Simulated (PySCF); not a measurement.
C2H3BO3.

```xyz
9

O      1.3049     1.6101     0.0000
C      0.4217     0.8035     0.0000
C     -1.1146     0.9269     0.0000
O     -1.2705    -0.5094     0.0000
B      0.0716    -0.7886     0.0000
O      0.6287    -2.0050     0.0000
H     -1.5482     1.3885     0.9027
H     -1.5482     1.3885    -0.9027
H      1.5905    -1.9828     0.0000
```

Geometry: PBE0-D3(BJ)/def2-SVP. This is a generated structure with no PubChem entry under its InChIKey; it may be hypothetical. One conformer was computed; it need not be the lowest.

Computed with KT2/pcSseg-1 (PySCF). Non-relativistic, no solvent.

Q: Give the absolute GIAO shielding of each atom: isotropic value and principal components (ppm). (An estimate is asked for; the answer gives what the named calculation found.)

A: 
```
atom  σ(iso)      σ11     σ22    σ33    span
----  ------  -------  ------  -----  ------
O1    -405.5  -1163.7  -369.1  316.2  1479.9
C2     -33.3    -97.6   -62.3   60.0   157.6
C3      98.7     74.0    93.8  128.3    54.2
O4     134.1    -73.9   213.4  262.6   336.5
B5      74.7     46.2    73.3  104.6    58.4
O6     215.6    136.7   241.2  268.8   132.2
H7      26.7     24.0    25.4   30.7     6.6
H8      26.7     24.0    25.4   30.7     6.6
H9      27.5     21.8    24.1   36.6    14.8
```
